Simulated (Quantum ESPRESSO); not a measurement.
Output of a Quantum ESPRESSO run (abridged):

```
     G-vector sticks info
     --------------------
     sticks:   dense  smooth     PW     G-vecs:    dense   smooth      PW
     Sum         847     673    211                16361    11791    1989

     bravais-lattice index     =            0
     lattice parameter (alat)  =       7.8650  a.u.
     unit-cell volume          =     344.0151 (a.u.)^3
     number of atoms/cell      =            2
     number of atomic types    =            2
     number of electrons       =        18.00
     number of Kohn-Sham states=           13
     kinetic-energy cutoff     =      40.0000  Ry
     charge density cutoff     =     200.0000  Ry
     scf convergence threshold =      1.0E-09
     mixing beta               =       0.7000
     number of iterations used =            8  plain     mixing
     Exchange-correlation=  SLA  PW   PBX  PBC
                           (   1   4   3   4   0   0   0)

     crystal axes: (cart. coord. in units of alat)
               a(1) = (   0.000000   0.707107   0.707107 )
               a(2) = (   0.707107   0.000000   0.707107 )
               a(3) = (   0.707107   0.707107   0.000000 )

     reciprocal axes: (cart. coord. in units 2 pi/alat)
               b(1) = ( -0.707107  0.707107  0.707107 )
               b(2) = (  0.707107 -0.707107  0.707107 )
               b(3) = (  0.707107  0.707107 -0.707107 )

     ./cd_pbe_v1.uspp.F.UPF
     Pseudo is Ultrasoft + core correction, Zval = 12.0
     Using radial grid of  889 points,  6 beta functions with:
     Q(r) pseudized with  6 coefficients,  rinner =    1.000   1.000   1.000
                                                       1.000   1.000

     ./s_pbe_v1.4.uspp.F.UPF
     Pseudo is Ultrasoft + core correction, Zval =  6.0
     Using radial grid of  907 points,  6 beta functions with:
     Q(r) pseudized with  8 coefficients,  rinner =    1.300   1.300   1.300
                                                       1.300   1.300

     atomic species   valence    mass     pseudopotential
     Cd               12.00   112.41400     Cd( 1.00)
     S                 6.00    32.06000     S ( 1.00)

     No symmetry found

   Cartesian axes

     site n.     atom                  positions (alat units)
         1        Cd     tau(   1) = (   0.0002553  -0.0053853  -0.0021885  )
         2        S      tau(   2) = (   0.3532981   0.3589387   0.3557419  )

     number of k points=   172  Fermi-Dirac smearing, width (Ry)=  0.0037

     Number of k-points >= 100: set verbosity='high' to print them.

     Dense  grid:    16361 G-vectors     FFT dimensions: (  36,  36,  36)

     Smooth grid:    11791 G-vectors     FFT dimensions: (  32,  32,  32)

     Initial potential from superposition of free atoms

     starting charge      17.4999, renormalised to      18.0000

     negative rho (up, down):  2.400E-02 0.000E+00

     Self-consistent Calculation

     iteration #  1     ecut=    40.00 Ry     beta= 0.70
     Davidson diagonalization with overlap
     ethr =  1.00E-02,  avg # of iterations =  4.4

     Threshold (ethr) on eigenvalues was too large:
     Diagonalizing with lowered threshold

     Davidson diagonalization with overlap
     ethr =  6.26E-04,  avg # of iterations =  1.7

     negative rho (up, down):  2.321E-02 0.000E+00

     total energy              =    -138.86748466 Ry
     estimated scf accuracy    <       0.10948070 Ry

     iteration #  2     ecut=    40.00 Ry     beta= 0.70
     Davidson diagonalization with overlap
     ethr =  6.08E-04,  avg # of iterations =  2.0

     negative rho (up, down):  2.386E-02 0.000E+00

     total energy              =    -138.90286844 Ry
     estimated scf accuracy    <       0.06359389 Ry

     iteration #  3     ecut=    40.00 Ry     beta= 0.70
     Davidson diagonalization with overlap
     ethr =  3.53E-04,  avg # of iterations =  2.0

     negative rho (up, down):  2.403E-02 0.000E+00

     total energy              =    -138.91546684 Ry
     estimated scf accuracy    <       0.00049194 Ry

   [... 4 blocks of this kind left out ...]

     iteration #  8     ecut=    40.00 Ry     beta= 0.70
     Davidson diagonalization with overlap
     ethr =  3.93E-10,  avg # of iterations =  2.0

     negative rho (up, down):  2.410E-02 0.000E+00

     total energy              =    -138.91579127 Ry
     estimated scf accuracy    <          1.1E-09 Ry

     iteration #  9     ecut=    40.00 Ry     beta= 0.70
     Davidson diagonalization with overlap
     ethr =  6.09E-12,  avg # of iterations =  7.3

     negative rho (up, down):  2.411E-02 0.000E+00

     End of self-consistent calculation

     Number of k-points >= 100: set verbosity='high' to print the bands.

     the Fermi energy is     5.8510 ev

!    total energy              =    -138.91579127 Ry
     estimated scf accuracy    <          7.0E-11 Ry
     smearing contrib. (-TS)   =      -0.00000003 Ry
     internal energy E=F+TS    =    -138.91579125 Ry

     The total energy is F=E-TS. E is the sum of the following terms:
     one-electron contribution =     -39.57523004 Ry
     hartree contribution      =      33.08828418 Ry
     xc contribution           =     -47.85702208 Ry
     ewald contribution        =     -84.57182331 Ry

     convergence has been achieved in   9 iterations

     negative rho (up, down):  2.411E-02 0.000E+00

     Forces acting on atoms (cartesian axes, Ry/au):

     atom    1 type  1   force =    -0.00097482    0.00821748    0.00342354
     atom    2 type  2   force =     0.00097482   -0.00821748   -0.00342354

     Total force =     0.012665     Total SCF correction =     0.000027

     negative rho (up, down):  2.411E-02 0.000E+00
          total   stress  (Ry/bohr**3)                   (kbar)     P=       12.97
   0.00008968  -0.00002457  -0.00005942           13.19       -3.61       -8.74
  -0.00002457   0.00008582   0.00000614           -3.61       12.62        0.90
  -0.00005942   0.00000614   0.00008904           -8.74        0.90       13.10

   JOB DONE.
```

Question: What input produced this log?

Answer: Other spellings and defaults could give the same log, and not every line can be read from it. The input that was run (DFT, PBE, plane waves, GBRV 1.5 ultrasoft (PBE) pseudopotentials):

```fortran
&CONTROL
    calculation = 'scf',
    prefix = 'run',
    outdir = './out',
    pseudo_dir = './',
    tprnfor = .true.,
    tstress = .true.,
/
&SYSTEM
    ibrav = 0,
    nat = 2,
    ntyp = 2,
    ecutwfc = 40,
    ecutrho = 200,
    occupations = 'smearing',
    smearing = 'fd',
    degauss = 0.0036749,
/
&ELECTRONS
    conv_thr = 1.0d-9,
/
ATOMIC_SPECIES
Cd   112.4140  cd_pbe_v1.uspp.F.UPF
S     32.0600  s_pbe_v1.4.uspp.F.UPF
CELL_PARAMETERS {angstrom}
   0.000000000     2.942955000     2.942955000
   2.942955000     0.000000000     2.942955000
   2.942955000     2.942955000     0.000000000
ATOMIC_POSITIONS {angstrom}
Cd    0.001062407   -0.022413545   -0.009108446
S     1.470415093    1.493891045    1.480585946
K_POINTS {automatic}
7 7 7  0 0 0
```

The starting cell comes from a database of computed structures (which also holds hypothetical and non-ambient phases and stackings), without a prior relaxation at this level. Its atoms were displaced at random from the sites of space group no. 216.
